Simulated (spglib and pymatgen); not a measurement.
Space group C2/m (No. 12); a = 5.8790 Å, b = 8.9441 Å, c = 5.9554 Å, α = 90.00°, β = 114.88°, γ = 90.00°

```csv
atom,site,symmetry,x,y,z
Na,4h,2,0.5000,0.3274,0.5000
Na,2d,2/m,0.0000,0.5000,0.5000
Cu,4g,2,0.0000,0.3334,0.0000
Sb,2a,2/m,0.0000,0.0000,0.0000
O,8j,1,0.1966,0.1643,0.2265
O,4i,m,0.2459,0.5000,0.1682
```

### Question
Decompose the zone-centre vibrations into irreducible representations and say which are IR or Raman active.

### Answer
Point group 2/m, 12 atoms in the primitive cell, 36 modes. Γ = 7Ag + 8Bg + 8Au + 13Bu. Acoustic: Au + 2Bu. IR active: 7Au + 11Bu. Raman active: 7Ag + 8Bg. Silent: none. (Labels as in phonopy's character tables, standard setting.)

The structure is the DFT-relaxed one (GGA, GGA+U or r2SCAN) of Materials Project entry mp-12860. By spglib and pymatgen, symprec 0.01 Å.
